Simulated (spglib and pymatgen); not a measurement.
```cif
data_Nd4Zn8
_chemical_formula_sum 'Nd4 Zn8'
_space_group_name_H-M_alt 'Imma'
_space_group_IT_number 74
_space_group_name_Hall '-I 2b 2'
_cell_length_a 4.58022
_cell_length_b 7.44726
_cell_length_c 7.42598
_cell_angle_alpha 90.000
_cell_angle_beta 90.000
_cell_angle_gamma 90.000
loop_
_atom_site_label
_atom_site_type_symbol
_atom_site_symmetry_multiplicity
_atom_site_Wyckoff_symbol
_atom_site_fract_x
_atom_site_fract_y
_atom_site_fract_z
_atom_site_occupancy
Nd1 Nd 4 e 0.00000 0.25000 0.45943 1
Zn1 Zn 8 h 0.00000 0.55796 0.16485 1
```

Question: List the strongest reflections for Cu Kα radiation (λ = 1.54184 Å).

Answer: Simulated powder pattern, Cu Kα, λ = 1.54184 Å (kinematic, ideal powder, no thermal factors, no anomalous dispersion; the 30 strongest lines at most, above 1 %, up to 2θ = 90°):

```csv
2θ (°),I/Imax (%),hkl
22.81,15,(101)
23.97,4.8,(002)
33.27,100,(121)
33.31,35,(112)
34.10,39,(022)
38.23,19,(031)
38.32,8.7,(013)
39.34,35,(200)
41.47,44,(103)
48.92,5.7,(040)
53.03,22,(222)
54.63,11,(141)
54.76,4.1,(114)
55.19,4.3,(042)
55.29,5.4,(024)
56.02,12,(231)
56.09,5.6,(213)
63.92,6.5,(015)
64.50,4.9,(240)
66.02,5.1,(143)
66.07,18,(134)
67.49,12,(321)
67.52,4.3,(312)
69.86,4.2,(242)
69.95,5.2,(224)
71.26,10,(152)
72.78,7.8,(303)
77.70,7.4,(215)
81.61,4.0,(116)
89.90,4.0,(260)
```

Structure: Materials Project mp-30800, relaxed with DFT. (spglib and pymatgen; tolerance 0.01 Å.)
